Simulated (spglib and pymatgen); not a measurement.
```cif
data_Gd8O4S8
_chemical_formula_sum 'Gd8 S8 O4'
_space_group_name_H-M_alt 'P21/c'
_space_group_IT_number 14
_space_group_name_Hall '-P 2ybc'
_cell_length_a 8.35495
_cell_length_b 6.99944
_cell_length_c 6.92777
_cell_angle_alpha 90.000
_cell_angle_beta 99.223
_cell_angle_gamma 90.000
loop_
_atom_site_label
_atom_site_type_symbol
_atom_site_symmetry_multiplicity
_atom_site_Wyckoff_symbol
_atom_site_fract_x
_atom_site_fract_y
_atom_site_fract_z
_atom_site_occupancy
Gd1 Gd 4 e 0.13764 0.05446 0.25076 1
Gd2 Gd 4 e 0.57759 0.14017 0.31727 1
S1 S 4 e 0.32139 0.36117 0.42985 1
S2 S 4 e 0.07760 0.72358 0.02974 1
O1 O 4 e 0.61711 0.41296 0.14909 1
```

Problem. What layers does a cut along (100) meet, and what is the surface unit cell?

Solution. Surface mesh 6.928 Å × 6.999 Å, angle 90.0°, area 48.49 Å². The stacking repeats (up to a lateral shift) every 8.247 Å. Layers (atoms within 0.1 Å grouped), per mesh:

| layer | height (Å) | atoms | gap to next (Å) |
|---|---|---|---|
| 1 | 0.00 | S2 | 0.51 |
| 2 | 0.51 | O2 | 0.33 |
| 3 | 0.83 | Gd2 | 1.28 |
| 4 | 2.11 | Gd2 | 0.33 |
| 5 | 2.44 | O2 | 0.51 |
| 6 | 2.95 | S2 | 1.52 |
| 7 | 4.46 | Gd2 | 0.50 |
| 8 | 4.96 | S2 | 1.28 |
| 9 | 6.24 | S2 | 0.50 |
| 10 | 6.73 | Gd2 | 1.52 |

The structure is the DFT-relaxed one (GGA, GGA+U or r2SCAN) of Materials Project entry mp-561849. By spglib and pymatgen, symprec 0.01 Å.
